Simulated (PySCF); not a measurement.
C₈H₈, SMILES C=c1ccc(=C)cc1. Atoms are numbered in the order given.

```xyz
16

C      0.0000     0.0000    -2.8216
C      0.0000     0.0000    -1.4530
C      0.0000     1.2407    -0.6813
C      0.0000     1.2407     0.6813
C      0.0000     0.0000     1.4530
C      0.0000     0.0000     2.8216
C      0.0000    -1.2407     0.6813
C      0.0000    -1.2407    -0.6813
H      0.0000     0.9416    -3.3914
H      0.0000    -0.9416    -3.3914
H      0.0000     2.1920    -1.2365
H      0.0000     2.1920     1.2365
H      0.0000    -0.9416     3.3914
H      0.0000     0.9416     3.3914
H      0.0000    -2.1920     1.2365
H      0.0000    -2.1920    -1.2365
```
Charge 0, spin multiplicity 1.

Coordinates come from a PBE-D3(BJ)/def2-SVP optimisation.

The numbers are results of PBE-D3(BJ)/def2-SVP (PySCF), not measurements.

Frequencies are harmonic and unscaled.

Question: List the normal modes with their intensities. (An estimate is asked for; the answer gives what the named calculation found.)

Answer: 
```
mode  ν (cm⁻¹)  IR (km/mol)  moving atoms (share of kinetic energy)
----  --------  -----------  --------------------------------------
1          109          0.3                          C 78 %, H 22 %
2          274          0.0                          C 79 %, H 21 %
3          314          0.5                          C 64 %, H 36 %
4          369          0.0                          C 64 %, H 36 %
5          386          0.0                          C 62 %, H 38 %
6          455          0.0                           C 91 %, H 9 %
7          478         25.9                          C 55 %, H 45 %
8          612          0.0                                  C 93 %
9          625          0.0                                 H 100 %
10         668          0.0                          H 90 %, C 10 %
11         742          0.0                          C 76 %, H 24 %
12         772          5.9                          C 80 %, H 20 %
13         808          0.0                          C 90 %, H 10 %
14         811          0.0                          H 76 %, C 24 %
15         814          1.3                          H 72 %, C 28 %
16         845          0.0                          H 64 %, C 36 %
17         861         96.4                          H 53 %, C 47 %
18         922          1.3                          H 62 %, C 38 %
19         954          0.1                          C 70 %, H 30 %
20         956          0.0                          H 70 %, C 30 %
21         974          0.0                          H 74 %, C 26 %
22         977          0.0                          H 74 %, C 26 %
23        1111          5.4                          H 85 %, C 15 %
24        1154          0.0                                  H 94 %
25        1262          0.0                          H 69 %, C 31 %
26        1307          5.7                          H 73 %, C 27 %
27        1335          1.0                          C 76 %, H 24 %
28        1356          0.0                          H 78 %, C 22 %
29        1415          5.4                          H 73 %, C 27 %
30        1438          0.0                          C 85 %, H 15 %
31        1557          0.0                          C 84 %, H 16 %
32        1588          0.0                                  C 95 %
33        1622         15.0                          C 90 %, H 10 %
34        1661          0.0                                  C 93 %
35        3081          0.0                                  H 95 %
36        3082          1.8                                  H 95 %
37        3102          0.0                                  H 92 %
38        3102          4.3                                  H 92 %
39        3119         28.3                           H 91 %, C 9 %
40        3122          0.0                           H 91 %, C 9 %
41        3185          0.0                          H 89 %, C 11 %
42        3185         10.3                          H 89 %, C 11 %
```
